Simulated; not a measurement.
Subject: the energy of one form of BiWN3 over another. The value is E(A) − E(B), in meV per atom.

A: BiWN3 (R3c), 10 atoms in the cell; this is a cell whose start was taken from, or built on, an entry of a structure database, and that this text hasn't matched to a measured one; spin state with PBE: run without spin, k-point mesh 8×8×8 on the run's own vectors.
```xyz
10
Lattice="2.8417 1.6407 4.7847 -2.8417 1.6407 4.7847 0.0000 -3.2813 4.7847" Properties=species:S:1:pos:R:3 pbc="T T T"
Bi     0.0000     0.0000     7.4029
Bi     0.0000     0.0000     0.2259
W      0.0000     0.0000    11.2582
W      0.0000     0.0000     4.0811
N     -1.2634     1.1406     3.2614
N     -0.3561    -1.6644     3.2614
N      1.6194     0.5238     3.2614
N      0.3561     1.6170     5.6538
N      1.2223    -1.1168     5.6538
N     -1.5784    -0.5001     5.6538
```

B: BiWN3 (P4mm), 5 atoms in the cell; this is a cell whose start was taken from, or built on, an entry of a structure database, and that this text hasn't matched to a measured one; spin state with PBE: run without spin, k-point mesh 10×10×8 on the run's own vectors.
```
BiWN3
1.0
    3.87150     0.00000     0.00000
    0.00000     3.87150     0.00000
    0.00000     0.00000     4.90737
Bi W N
1 1 3
Direct
  0.50000   0.50000   0.39927
  0.00000   0.00000   0.80886
  0.00000   0.50000   0.68022
  0.50000   0.00000   0.68022
  0.00000   0.00000   0.16771
```

Plane-wave PAW calculations with the program, its default PAW set, cutoff 420 eV, 500 eV for r2SCAN. The structures are at rest with PBE; other levels are single points on them, but for the rows marked own geometry. Neutral cells; Fermi-Dirac smearing of at most 0.05 eV in the solids, energies taken to zero width. The lattices are those relaxed with PBE, so at other levels the solids can be strained, which adds to the spread. A dispersion term (D3(BJ), or D4 for r2SCAN) was computed beside these levels and is taken off wherever the name lacks it. The PAW files were made for PBE and serve at the other functionals too. Space groups of crystals are read within 0.01 Å. No zero-point or thermal terms. No structure search was made; lower ones may exist. Spin-orbit coupling is left out. The d electrons get no Hubbard U.

Levels: LDA, PBEsol, r2SCAN, r2SCAN+D4, r2SCAN (own geometry).

Task: Say for each level which of the two is the more stable.

Result: BiWN3 (R3c) (A): LDA (-8); too close to call: PBEsol (2); BiWN3 (P4mm) (B): r2SCAN (38), r2SCAN+D4 (30), r2SCAN (own geometry) (38) (values in meV/atom; within 4 meV/atom of zero counts as too close to call). The levels shown span 46 meV/atom, from LDA (-8) to r2SCAN (38). They disagree on the sign.
